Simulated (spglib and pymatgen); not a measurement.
Space group P-1 (No. 2); a = 5.189 Å, b = 7.928 Å, c = 8.176 Å, α = 62.25°, β = 74.14°, γ = 85.20°

| atom | site | symmetry | x | y | z |
|---|---|---|---|---|---|
| Er | 2i | 1 | 0.0732 | 0.2522 | 0.0182 |
| Cu | 1b | -1 | 0.0000 | 0.0000 | 0.5000 |
| Te | 2i | 1 | 0.5101 | 0.2727 | 0.3443 |
| S | 2i | 1 | 0.2531 | 0.7484 | 0.2494 |
| O | 2i | 1 | 0.1381 | 0.5881 | 0.2393 |
| O | 2i | 1 | 0.1416 | 0.7470 | 0.4355 |
| O | 2i | 1 | 0.5495 | 0.7368 | 0.2127 |
| O | 2i | 1 | 0.1760 | 0.9239 | 0.0913 |
| O | 2i | 1 | 0.7520 | 0.4400 | 0.1081 |
| O | 2i | 1 | 0.2697 | 0.1885 | 0.2531 |
| O | 2i | 1 | 0.7508 | 0.0727 | 0.3403 |

Task: Which lines does a powder of this crystal give with neutron radiation (λ = 1.5401 Å)?

Result: Simulated powder pattern, neutron, λ = 1.5401 Å (kinematic, ideal powder, no thermal factors, coherent scattering alone; the 30 strongest lines at most, above 1 %, up to 2θ = 90°):

| 2θ (°) | I/Imax (%) | hkl |
|---|---|---|
| 17.77 | 21 | (100) |
| 24.74 | 32 | (112) |
| 25.39 | 27 | (020) |
| 26.42 | 27 | (022) |
| 27.00 | 32 | (102) |
| 30.12 | 29 | (-1 2 1) |
| 34.82 | 23 | (201) |
| 35.06 | 43 | (-1 0 2)+(-1 2 2) |
| 38.23 | 26 | (131) |
| 41.75 | 100 | (1 1 -2)+(-1 3 2) |
| 42.72 | 87 | (213) |
| 43.57 | 24 | (130) |
| 44.62 | 40 | (1 -2 2) |
| 45.94 | 33 | (042) |
| 47.93 | 21 | (142) |
| 48.18 | 25 | (-2 1 2) |
| 52.15 | 21 | (040) |
| 56.13 | 24 | (2 -3 1) |
| 56.66 | 27 | (0 -2 3)+(1 -3 2) |
| 57.80 | 26 | (-2 2 3) |
| 58.14 | 22 | (321) |
| 58.78 | 28 | (025) |
| 61.32 | 38 | (3 -2 1) |
| 64.30 | 21 | (105) |
| 68.23 | 21 | (-2 2 4) |
| 69.20 | 28 | (343) |
| 70.17 | 26 | (1 -4 2) |
| 75.57 | 29 | (422)+(1 3 -3) |
| 82.50 | 27 | (060) |
| 83.84 | 22 | (3 -1 5) |

Structure: Materials Project mp-1190344, relaxed with DFT. Analysis: spglib and pymatgen, 0.01 Å.
